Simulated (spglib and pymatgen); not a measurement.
## Rb$_{2}$NaNdF$_{6}$: one structure

Space group Fm-3m (No. 225); a = b = c = 9.1997 Å, α = β = γ = 90.00°

```csv
atom,site,symmetry,x,y,z
Rb,8c,-43m,0.2500,0.2500,0.2500
Na,4b,m-3m,0.5000,0.5000,0.5000
Nd,4a,m-3m,0.0000,0.0000,0.0000
F,24e,4m.m,0.0000,0.0000,0.2478
```

**Question.** List the spots of the zero-order Laue zone for the beam along [210].

**Answer.** one of each Friedel pair, out to 0.53 1/Å (kinematic intensities, thin crystal, no double diffraction; above 0.5 % of the strongest):

| hkl | g (1/Å) | d (Å) | I (%) |
|---|---|---|---|
| 002 | 0.217 | 4.600 | 1.2 |
| 004 | 0.435 | 2.300 | 100 |
| 2 -4 0 | 0.486 | 2.057 | 0.5 |
| 2 -4 2 | 0.533 | 1.878 | 22 |
| 2 -4 -2 | 0.533 | 1.878 | 22 |

Coordinates from mp-1110646 of the Materials Project (computed, not measured). By spglib and pymatgen, symprec 0.01 Å.
